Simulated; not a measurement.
**Photoemission of amorphous SiCO**

Wanted: XPS lines and valence band of amorphous SiCO, from a random start taken through short hot and cool dynamics.

Program: an electronic-structure code. Level of theory: DFT, PBEsol, plane-wave PAW, scalar-relativistic; PAW set soft_1. Results are calculated unless marked as measured.

Most raw output is cut from this account.

### Step 1. The structure

The cell holds 30 atoms: 10 Si, 10 O and 10 C. Cell: a = 7.509 Å, b = 7.509 Å, c = 7.509 Å, α = 90.0°, β = 90.0°, γ = 90.0°. How the cell was made: glass; density 2.2 g/cm³; hottest run set to 3500 K; random start, relaxed, three short dynamics runs, relaxed.

### Step 2. Relaxation

Random starting positions are first pushed apart, with loose settings.

File input.yaml:

```yaml
crystal:
  lattice:
    - [7.5090830355, 0.0, 0.0]
    - [0.0, 7.5090830355, 0.0]
    - [0.0, 0.0, 7.5090830355]
  atoms:
    - { symbol: Si, position: [0.9430561056, 0.5113275528, 0.9762437057] }
    - { symbol: Si, position: [0.0808360239, 0.607355832, 0.3764865844] }
    - { symbol: Si, position: [0.801901207, 0.1745278161, 0.8716352742] }
    - { symbol: Si, position: [0.5439414008, 0.9022150797, 0.4771535238] }
    - { symbol: Si, position: [0.4304962777, 0.7889467175, 0.9841529999] }
    - { symbol: Si, position: [0.1776925858, 0.6088516168, 0.7048647456] }
    - { symbol: Si, position: [0.4978675988, 0.493619834, 0.5002261893] }
    - { symbol: Si, position: [0.1707298194, 0.2213516599, 0.9625074113] }
[... 18 atom lines left out ...]
    - { symbol: C, position: [0.831473167, 0.9875421296, 0.7056971046] }
    - { symbol: C, position: [0.3846447333, 0.9298464941, 0.7735030328] }
    - { symbol: C, position: [0.6469471506, 0.7842760222, 0.6283150439] }
    - { symbol: C, position: [0.3709537279, 0.2817369566, 0.4790713945] }
kpoints:
  mp_grid: { grid: [1, 1, 1] }
scf:
  occupations: { method: fermi_dirac, width: 0.1 }
  n_extra_bands: 21
hamiltonian:
  xc: pbesol
  pseudopotentials: { kind: paw, paw: { folder: soft_1 }, xc_functional: pbe }
output:
  forces: true
basis:
  ecutwfc: 320
relax:
  f_tol: 0.2
  max_steps: 25
```

Launch:

```console
dft run input.yaml --threads 8 --pin off --max-ram 23552MiB --backend cpu --events-out ev --progress --plain --runs-dir out
```

Elapsed: 15 s, on 8 threads of Arm Neoverse V1, shared host; peak memory 0.4 GiB.

The run stopped before the relaxation met all its tests.

The program's message: “Error: geometry relaxation did not converge after 25 steps: max|allowed force component| = 5.70e-1 eV/Å (threshold 2.0e-1). Raise `relax.max_steps` over both its present limit and 25, loosen `relax.f_ …”

### Step 3. Dynamics at 3500 K

A short run with the thermostat set to 3500 K, starting from rest and too brief to equilibrate, lets the random network rearrange; the cutoff and mesh are cut down, since only a plausible structure is wanted. It starts from the last accepted geometry of the run before, which hadn't met its force target.

File input.yaml:

```yaml
crystal:
  lattice:
    - [7.5090830355, 0.0, 0.0]
    - [0.0, 7.5090830355, 0.0]
    - [0.0, 0.0, 7.5090830355]
  atoms:
    - { symbol: Si, position: [0.88347991, 0.51028601, 1.12689765] }
    - { symbol: Si, position: [0.15293971, 0.48415579, 0.44743479] }
    - { symbol: Si, position: [0.75366033, 0.10829764, 0.80157111] }
    - { symbol: Si, position: [0.48346542, 1.01746551, 0.46915063] }
    - { symbol: Si, position: [0.25282834, 0.84445371, 0.89468834] }
    - { symbol: Si, position: [0.35696036, 0.70243677, 0.57298647] }
    - { symbol: Si, position: [0.56769528, 0.40618342, 0.55655491] }
    - { symbol: Si, position: [0.1104529, 0.19461284, 1.12859799] }
[... 18 atom lines left out ...]
    - { symbol: C, position: [0.79429339, 0.90102386, 0.67989819] }
    - { symbol: C, position: [0.43717602, 0.96061183, 0.76715639] }
    - { symbol: C, position: [0.60655289, 0.91609987, 0.66275948] }
    - { symbol: C, position: [0.39449917, 0.31546994, 0.40271255] }
kpoints:
  mp_grid: { grid: [1, 1, 1] }
scf:
  occupations: { method: fermi_dirac, width: 0.1 }
  n_extra_bands: 21
hamiltonian:
  xc: pbesol
  pseudopotentials: { kind: paw, paw: { folder: soft_1 }, xc_functional: pbe }
output:
  forces: true
basis:
  ecutwfc: 320
md:
  timestep: 1.5
  n_steps: 495
  ensemble: nvt_langevin
  temperature: 3500
  seed: 0
```

It took 5 min on 8 threads; peak memory 0.42 GiB.

Rows from the run:

```csv
time (fs),T (K),potential (meV/atom)
0.0,0,0.0
49.5,1428,121.9
99.0,2388,196.1
148.5,2592,235.2
198.0,2322,269.7
247.5,2865,237.9
297.0,3740,236.9
346.5,3859,277.0
396.0,2661,474.1
445.5,3846,392.7
495.0,3813,438.6
544.5,4179,351.5
594.0,3835,355.8
643.5,2686,382.1
693.0,3812,441.3
742.5,3322,433.9
```

Mean square displacement at the end: Si 3.9 Å², O 2.1 Å², C 2.3 Å².

Positions (Å) and forces (eV/Å) at 742.5 fs:

```xyz
30
Lattice="7.509 0.000 0.000 0.000 7.509 0.000 0.000 0.000 7.509" Properties=species:S:1:pos:R:3:forces:R:3 pbc="T T T"
Si    6.482    4.713    8.284   -1.009    1.136   -1.790
Si    1.894    5.199    1.277   -1.138    0.399    0.686
Si    7.011    4.017    5.399   -6.837   -0.559   -0.479
Si    4.967    7.971    2.229    0.592    2.966    1.372
Si    3.164    8.641    5.943    1.867   -1.876   -1.800
Si    3.317    5.056    3.559   -1.067   -0.453   -4.346
Si    5.449    3.357    2.209   -0.380    0.068   -1.114
Si    2.722    3.392    6.215   -0.205    2.501   -0.033
Si    1.203    6.165    6.514   -0.166    2.096    0.884
Si    6.153    1.806    0.156    0.198    1.948   -0.564
O     4.760    6.497    2.335   -1.053   -4.603    0.977
O     3.991    5.004    6.039   -0.442   -3.897    0.654
O     1.038    3.981    5.439    4.147   -0.710    0.706
O     5.834    2.946   -1.191    2.491   -0.437    0.882
O     7.758    4.802    1.710    2.591    0.851    1.289
O     3.623    0.832    4.293    0.720    0.140   -0.166
O     3.879    3.507    2.622   -0.403    2.212    1.938
O     4.778    0.995    0.675   -0.441   -0.200   -0.419
O     1.158    1.801    1.743   -1.922   -0.693   -0.021
O     2.836    6.800    5.882   -2.042   -0.003   -0.497
C     6.362    2.832    3.594    0.405   -1.372    2.187
C     2.307    3.582    0.491   -1.709   -3.974   -2.302
C     3.542    5.865    5.152    0.774    0.336    1.233
C     1.268    8.289    7.220   -0.570    1.447    1.624
C     0.396    8.261    0.938    0.736    0.980   -1.171
C     5.884    1.556    3.411    0.638    1.575    2.182
C     6.339    5.993    5.829    6.722   -8.030    0.920
C     5.067    8.051    5.271   -2.524    3.856   -1.182
C     5.658    6.908    5.455   -3.084    3.116   -1.625
C     1.578    2.337    0.629    3.111    1.182   -0.024
```

From the last frames. The pair distribution g(r) by r; read off at these points:

```csv
r (Å),Si–Si,Si–O,Si–C,O–O,O–C
0.03,0,0,0,0,0
0.23,0,0,0,0,0
0.43,0,0,0,0,0
0.62,0,0,0,0,0
0.89,0,0,0,0,0
1.08,0,0,0,0,0
1.28,0,0,0,0,1.17
1.48,0,1.47,0,0,0.587
1.68,0,3.42,0.457,0,0.457
1.87,0,5.12,3.66,0,0
2.14,0,0,2.53,0.281,0
2.20,2.12,0,1.72,0.529,0
2.33,0.942,0,0.353,0.942,0
2.53,0.401,0.801,0.701,0.401,1.80
2.73,1.21,0.259,0.259,0.345,1.55
2.79,1.81,1.64,1.48,1.81,1.32
2.92,1.05,0.675,1.50,0.600,1.50
2.99,3.73,0.789,0.789,1.00,2.51
3.12,1.32,0.724,1.51,1.58,1.51
3.19,2.78,1.01,1.33,2.15,1.14
3.38,0.448,1.40,1.01,0.560,0.672
3.58,0.400,0.800,1.05,0.800,0.900
3.78,0.719,1.93,1.17,1.17,0.629
3.98,0.243,1.01,0.527,1.38,1.01
4.17,1.03,1.40,1.25,0.884,1.07
4.24,2.21,0.714,1.82,2.07,0.785
4.37,1.41,1.28,1.14,1.41,0.672
4.63,0.777,1.14,1.05,0.896,1.22
4.83,0.825,0.825,1.07,1.26,1.46
5.03,1.27,0.837,1.01,0.913,0.584
5.22,1.03,1.36,1.03,0.799,1.39
```

Beyond half the shortest lattice vector, 3.8 Å, g(r) counts periodic images.

This step gave:

| Property | Result |
| --- | --- |
| free energy | -14260.5826 eV |
| energy at zero smearing | -14260.4396 eV |
| smearing term TS | 0.2860 eV |
| Fermi energy | 5.000 eV |
| gap by band count | 0.2414 eV |
| symmetry operations | 1 |

### Step 4. Dynamics at 1925 K

A short run with the thermostat set to 1925 K, starting from rest and too brief to equilibrate, lets it settle further; the cutoff and mesh are cut down, since only a plausible structure is wanted.

File input.yaml:

```yaml
crystal:
  lattice:
    - [7.5090830355, 0.0, 0.0]
    - [0.0, 7.5090830355, 0.0]
    - [0.0, 0.0, 7.5090830355]
  atoms:
    - { symbol: Si, position: [0.8631648681, 0.6276775008, 1.1031314354] }
    - { symbol: Si, position: [0.252175853, 0.692301906, 0.1700166512] }
    - { symbol: Si, position: [0.9336070166, 0.534926812, 0.7189686029] }
    - { symbol: Si, position: [0.6614459809, 1.0614611934, 0.2968926713] }
    - { symbol: Si, position: [0.4213425157, 1.1507118177, 0.7914571055] }
    - { symbol: Si, position: [0.441774179, 0.6732720389, 0.4739140154] }
    - { symbol: Si, position: [0.7255945711, 0.4470704516, 0.2942053248] }
    - { symbol: Si, position: [0.3624827347, 0.4517343964, 0.8277231541] }
[... 18 atom lines left out ...]
    - { symbol: C, position: [0.8442147005, 0.7980996542, 0.7762979883] }
    - { symbol: C, position: [0.674823479, 1.0722116961, 0.7019335911] }
    - { symbol: C, position: [0.7534974324, 0.9199831914, 0.7264573031] }
    - { symbol: C, position: [0.2101359713, 0.3112094156, 0.0837255525] }
kpoints:
  mp_grid: { grid: [1, 1, 1] }
scf:
  occupations: { method: fermi_dirac, width: 0.1 }
  n_extra_bands: 21
hamiltonian:
  xc: pbesol
  pseudopotentials: { kind: paw, paw: { folder: soft_1 }, xc_functional: pbe }
output:
  forces: true
basis:
  ecutwfc: 320
md:
  timestep: 1.5
  n_steps: 396
  ensemble: nvt_langevin
  temperature: 1925
  seed: 0
```

Wall time 3.8 min (8 threads); peak memory 0.42 GiB; 25 min of CPU time.

The trajectory, sampled:

```csv
time (fs),T (K),potential (meV/atom)
0.0,0,0.0
39.0,2187,-253.6
79.5,3144,-358.7
118.5,1868,-263.1
159.0,2086,-365.0
198.0,1689,-386.7
237.0,1875,-429.2
277.5,1501,-368.1
316.5,1966,-412.3
357.0,1946,-460.1
396.0,2016,-431.5
435.0,1912,-344.8
475.5,2248,-428.8
514.5,1958,-387.2
555.0,1987,-425.1
594.0,1977,-441.2
```

Mean square displacement at the end: Si 1.1 Å², O 1.0 Å², C 1.2 Å².

Positions (Å) and forces (eV/Å) at 594.0 fs:

```xyz
30
Lattice="7.509 0.000 0.000 0.000 7.509 0.000 0.000 0.000 7.509" Properties=species:S:1:pos:R:3:forces:R:3 pbc="T T T"
Si    7.810    6.703    9.724   -0.665   -1.571    2.871
Si    1.666    5.879    0.241    0.369   -1.052    0.509
Si    7.659    4.946    5.410   -1.046   -0.499   -2.323
Si    5.133    9.320    2.204    1.320   -1.875   -0.653
Si    3.877    9.528    4.470   -0.176   -0.219    2.852
Si    3.788    6.322    2.732    1.147    3.340   -0.745
Si    5.884    4.923    2.730    3.779   -0.525    0.354
Si    2.957    4.182    5.480    3.334   -1.509    0.915
Si    1.613    7.467    6.039    0.812    1.759   -3.400
Si    6.660    3.773    0.732   -3.699   -3.100    6.544
O     4.814    7.685    2.049   -0.653   -1.264   -0.280
O     4.679    5.266    5.292   -1.657    0.498   -0.800
O     1.829    5.040    4.725   -0.750    0.061    0.255
O     7.092    4.493   -0.495    0.617    3.740   -6.836
O     9.658    6.599    2.056    2.910   -1.870    1.440
O     3.697    2.220    2.885   -0.110    0.991   -1.111
O     4.376    4.910    2.070   -2.490    0.648    0.009
O     5.646    2.341    0.740    0.053    1.348   -0.464
O     0.553    3.066    1.238    0.620   -1.802    0.408
O     2.758    8.403    4.954   -0.981   -1.408    1.486
C     6.918    3.519    3.924   -0.207    5.330    0.093
C     2.019    3.646   -0.385    1.045    1.559   -1.321
C     4.915    6.364    4.255    2.168   -2.091    1.976
C     1.414    8.462    7.550   -2.318    3.400    0.537
C     0.671    7.701    0.866    1.007    1.612   -2.892
C     6.621    2.240    3.700   -1.971    0.944   -0.868
C     7.590    6.972    4.984   -2.332   -1.674   -0.556
C     6.024    8.880    4.586   -2.692   -2.650    0.423
C     6.206    7.504    4.692    0.007   -1.687    1.192
C     1.287    2.652    0.202    2.561   -0.439    0.384
```

From the last frames. The pair distribution g(r) by r; read off at these points:

```csv
r (Å),Si–Si,Si–O,Si–C,O–O,O–C
0.03,0,0,0,0,0
0.23,0,0,0,0,0
0.43,0,0,0,0,0
0.62,0,0,0,0,0
0.89,0,0,0,0,0
1.08,0,0,0,0,0
1.28,0,0,0,0,0
1.48,0,1.17,0,0,0.293
1.68,0,8.45,0,0,0
1.87,0,2.74,1.46,0,0
2.14,0.281,0,0.843,0,0
2.33,1.88,0,0.942,0,0.471
2.53,1.80,0,1.50,1.40,0.601
2.66,2.53,0.181,0.181,1.63,1.18
2.73,0.517,0.431,0.0862,0.690,0.862
2.92,1.95,0.975,0.750,2.70,1.42
3.12,1.05,0.724,0.855,0.263,1.38
3.25,2.79,1.09,1.76,0.606,0.848
3.38,1.01,0.784,1.12,0.448,1.12
3.58,1.000,0.400,0.650,1.000,1.90
3.78,0.0898,1.35,0.225,0.269,1.17
3.98,0.730,0.608,1.05,0.730,1.10
4.17,0.810,1.55,0.736,1.10,1.18
4.37,0.403,1.21,1.68,0.336,0.907
4.63,0.657,0.866,1.08,1.14,1.73
4.83,0.934,0.742,0.880,0.660,0.605
4.89,1.82,0.642,0.428,1.02,0.936
5.03,1.22,0.989,1.09,0.913,1.65
5.22,0.423,0.869,1.06,1.13,1.32
```

Beyond half the shortest lattice vector, 3.8 Å, g(r) counts periodic images.

A gap read on the k-mesh alone can miss the band edges.

This step gave:

| Property | Result |
| --- | --- |
| free energy | -14273.8187 eV |
| energy at zero smearing | -14273.7908 eV |
| smearing term TS | 0.05582 eV |
| Fermi energy | 5.194 eV |
| gap on the k-mesh | 0.7088 eV |

### Step 5. Dynamics at 300 K

A short run with the thermostat set to 300 K, starting from rest and too brief to equilibrate, lets it settle further; the cutoff and mesh are cut down, since only a plausible structure is wanted.

File input.yaml:

```yaml
crystal:
  lattice:
    - [7.5090830355, 0.0, 0.0]
    - [0.0, 7.5090830355, 0.0]
    - [0.0, 0.0, 7.5090830355]
  atoms:
    - { symbol: Si, position: [1.0400371331, 0.8926257752, 1.2950241809] }
    - { symbol: Si, position: [0.2218623618, 0.7829808466, 0.0320702676] }
    - { symbol: Si, position: [1.0199133285, 0.6586945824, 0.72040571] }
    - { symbol: Si, position: [0.683515883, 1.2412087653, 0.2934566213] }
    - { symbol: Si, position: [0.5162894122, 1.2688102654, 0.5952644368] }
    - { symbol: Si, position: [0.5044206891, 0.8418989338, 0.3638824353] }
    - { symbol: Si, position: [0.7835466368, 0.6556269243, 0.3636067045] }
    - { symbol: Si, position: [0.3937480519, 0.5569560259, 0.729729865] }
[... 18 atom lines left out ...]
    - { symbol: C, position: [1.0108147754, 0.928494192, 0.6637358616] }
    - { symbol: C, position: [0.802263729, 1.1826303004, 0.6107789545] }
    - { symbol: C, position: [0.8265294385, 0.9993419686, 0.6248598631] }
    - { symbol: C, position: [0.1713822365, 0.3532065335, 0.0268761898] }
kpoints:
  mp_grid: { grid: [1, 1, 1] }
scf:
  occupations: { method: fermi_dirac, width: 0.1 }
  n_extra_bands: 21
hamiltonian:
  xc: pbesol
  pseudopotentials: { kind: paw, paw: { folder: soft_1 }, xc_functional: pbe }
output:
  forces: true
basis:
  ecutwfc: 320
md:
  timestep: 1.5
  n_steps: 264
  ensemble: nvt_langevin
  temperature: 300
  seed: 0
```

Run time: 2.2 min. Hardware: 8 threads; peak memory 0.4 GiB.

The trajectory, sampled:

```csv
time (fs),T (K),potential (meV/atom)
0.0,0,0.0
27.0,874,-160.6
52.5,985,-213.2
79.5,724,-196.3
105.0,649,-203.7
132.0,578,-219.0
159.0,536,-232.5
184.5,608,-256.4
211.5,542,-271.2
237.0,489,-274.9
264.0,571,-300.9
291.0,484,-292.5
316.5,550,-311.9
343.5,400,-305.8
369.0,479,-316.3
396.0,409,-307.1
```

Mean square displacement at the end: Si 0.57 Å², O 1.3 Å², C 0.57 Å².

Positions (Å) and forces (eV/Å) at 396.0 fs:

```xyz
30
Lattice="7.509 0.000 0.000 0.000 7.509 0.000 0.000 0.000 7.509" Properties=species:S:1:pos:R:3:forces:R:3 pbc="T T T"
Si    8.742    7.173   10.107    1.668    0.477   -0.940
Si    1.856    5.771   -0.162   -0.412   -0.009   -0.347
Si    7.699    4.736    5.163    0.527    0.965   -0.211
Si    4.778   10.250    2.187    0.833   -0.009    1.061
Si    3.985    9.981    4.757    0.715   -1.684   -0.528
Si    4.563    7.278    2.728   -0.889   -1.732   -1.161
Si    6.963    5.440    2.046    0.037    0.050   -0.064
Si    2.961    3.988    6.213   -0.322    0.778    1.169
Si    1.596    7.867    5.456    2.456    0.690    0.694
Si    6.550    3.837    0.401   -0.802    1.569    1.015
O     4.740    8.676    1.922   -0.436   -0.637   -0.396
O     6.023    6.058    4.696   -0.563    0.652    0.549
O     1.723    4.146    5.063   -0.474   -0.017   -0.492
O     6.730    4.319   -1.126   -0.764   -0.657   -0.199
O    10.473    6.783    2.870   -0.270    0.209    0.035
O     3.597    3.079    3.239   -0.540    0.400    0.422
O     5.512    6.242    1.742   -0.717    0.897    1.478
O     4.901    3.526    0.786    0.870    0.290   -1.171
O    -0.213    2.432    0.693    0.352   -1.687   -0.363
O     3.252    8.511    5.089   -1.135    0.133   -0.072
C     6.882    4.311    3.574    1.844    2.383   -1.230
C     1.792    3.551    0.117    0.957    0.436   -1.226
C     5.709    7.175    4.236    0.967    0.179    1.231
C     1.438    8.528    7.268    0.199   -1.083    0.230
C     1.602    7.574    0.720   -0.548   -0.407    0.363
C     6.290    3.174    3.479   -1.152   -2.278   -0.783
C     8.064    8.150    4.061   -0.869   -0.351   -0.848
C     5.948    9.573    4.268   -1.764    0.474    1.026
C     6.577    8.371    4.358    0.671   -0.996   -0.683
C     1.058    2.410    0.120   -0.438    0.967    1.441
```

The pair distribution g(r) has structure finer than the step of the table below, so its rows give means over 0.25 Å, whole bins alone (the curve runs from 0.0329 to 5.22 Å). Peaks (Å: height): Si–Si 2.333: 4.24, 3.449: 2.37, 4.632: 2.27, 5.026: 2.44; Si–O 1.675: 16.2, 3.844: 2.39; Si–C 1.873: 9.32, 2.792: 3.53, 3.121: 1.97, 4.304: 1.87; O–O 2.792: 5.26, 3.844: 1.39, 4.566: 2.27, 5.092: 1.43; O–C 1.413: 2.57, 2.792: 2.14, 2.990: 2.94, 4.435: 2.18.

From the last frames. Pair distribution g(r) against r; means over each step:

```csv
r (Å),Si–Si,Si–O,Si–C,O–O,O–C
1.00,0,0,0,0,0
1.25,0,0,0,0,0.999
1.50,0,2.13,0,0,0.531
1.75,0,6.09,1.69,0,0
2.00,0,0,2.33,0,0
2.25,1.08,0.270,0.322,0,0.427
2.50,0.816,0.0161,0.433,1.36,0.718
2.75,1.05,0.693,1.46,3.53,1.46
3.00,1.37,0.833,0.921,1.02,2.39
3.25,1.62,0.767,1.14,0.130,0.534
3.50,0.977,0.729,0.964,0.651,1.02
3.75,0.181,1.48,1.34,1.01,0.870
4.00,0.549,1.16,0.626,0.724,1.43
4.25,0.889,1.26,1.03,0.437,0.979
4.50,1.06,0.761,1.23,1.20,1.05
4.75,0.956,1.11,0.950,0.599,1.32
5.00,1.15,0.867,1.04,0.973,1.43
```

Beyond half the shortest lattice vector, 3.8 Å, g(r) counts periodic images.

This step gave:

| Property | Result |
| --- | --- |
| free energy | -14283.0310 eV |
| energy at zero smearing | -14283.0296 eV |
| smearing term TS | 0.002795 eV |
| Fermi energy | 4.876 eV |
| gap by band count | 1.432 eV |

(Continued in part 2 of 3.)

[Logs are printed without paths, hosts, clocks, repeated set-up lines and the standing remarks that a program may print on its own settings, such as how far it seeks lower states.]

[Hosts, paths, dates, database ids (printed as entryN), source tags and the programs' standing remarks are cut or masked in the printed files.]

[Maps of the electrostatic potential energy from the program leave out the sawtooth potential of an applied field or a dipole correction, so their vacuum need not be flat; work functions include it.]
